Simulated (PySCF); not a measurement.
Gas-phase reaction: SiHCl₂ + 2 SiH₂ ⇌ 3 SiH + 2 HCl

Method: PySCF energies plus ideal-gas RRHO corrections (1 bar). † marks an energy on the PBE0/def2-TZVP geometry and frequencies; other levels use their own. Open shells (unrestricted): SiHCl₂ (multiplicity 2), SiH (multiplicity 2); the rest are closed-shell singlets. Spin-orbit splitting is ignored; it lowers the true energy and changes the entropy of SiH. SiHCl₂: computed as isolated molecules; such fragments, hydroxides, amides, oligomers or adducts are transient or little studied in the gas.

PBE0/def2-TZVP gives ΔH°(298 K) = 541 kJ.

### Question
What do HF/def2-TZVP†, ωB97M-V/def2-TZVP†, r2SCAN/def2-TZVP† give?

### Answer
HF/def2-TZVP†: 436 kJ; ωB97M-V/def2-TZVP†: 558 kJ; r2SCAN/def2-TZVP†: 561 kJ. For scale, ΔH°(298 K) is 541 kJ at this level, 558 kJ at ωB97M-V/def2-TZVP†, and runs from 435 to 671 kJ over the 20 levels computed († marks an energy on the PBE0/def2-TZVP geometry).
